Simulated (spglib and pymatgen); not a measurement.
Space group R-3m, hexagonal axes (No. 166); a = 6.9167 Å, b = 6.9167 Å, c = 14.0036 Å, α = 90.00°, β = 90.00°, γ = 120.00°

```csv
atom,site,symmetry,x,y,z
Cu,3b,-3m,0.0000,0.0000,0.5000
Cu,9e,.2/m,0.0000,0.5000,0.0000
H,18h,.m,0.1343,0.2687,0.0938
Cl,6c,3m,0.0000,0.0000,0.1884
O,18h,.m,0.2084,0.4168,0.0612
```

Task: List the strongest reflections for Cu Kα radiation (λ = 1.54184 Å).

Result: Simulated powder pattern, Cu Kα, λ = 1.54184 Å (kinematic, ideal powder, no thermal factors, no anomalous dispersion; the 30 strongest lines at most, above 1 %, up to 2θ = 90°):

```csv
2θ (°),I/Imax (%),hkl
16.09,100,(1 0 -1 1)
19.01,14,(0003)
25.76,5.7,(1 1 -2 0)
29.55,3.4,(1 0 -1 4)
30.52,26,(0 2 -2 1)
32.21,85,(1 1 -2 3)
32.52,19,(2 0 -2 2)
38.58,12,(0006)
39.60,65,(0 2 -2 4)
40.35,4.2,(2 1 -3 1)
44.28,10,(2 0 -2 5)
47.94,9.5,(1 0 -1 7)
49.66,28,(0 3 -3 3)+(3 0 -3 3)
51.93,4.3,(1 2 -3 5)
52.95,32,(2 2 -4 0)
55.22,5.1,(0 2 -2 7)
55.72,6.3,(1 3 -4 1)
61.34,8.3,(2 0 -2 8)
61.89,11,(2 1 -3 7)
62.36,4.4,(4 0 -4 1)
63.53,5.9,(0 4 -4 2)
65.82,5.0,(1 1 -2 9)
67.40,18,(2 2 -4 6)
68.10,9.0,(4 0 -4 4)
68.62,4.8,(3 2 -5 1)
74.85,7.3,(0 2 -2 10)
75.54,11,(4 1 -5 3)+(1 4 -5 3)
82.30,3.5,(2 0 -2 11)
87.08,3.1,(3 3 -6 3)
87.24,5.0,(4 2 -6 2)
```

Coordinates from mp-642737 of the Materials Project (computed, not measured). Analysis: spglib and pymatgen, 0.01 Å.
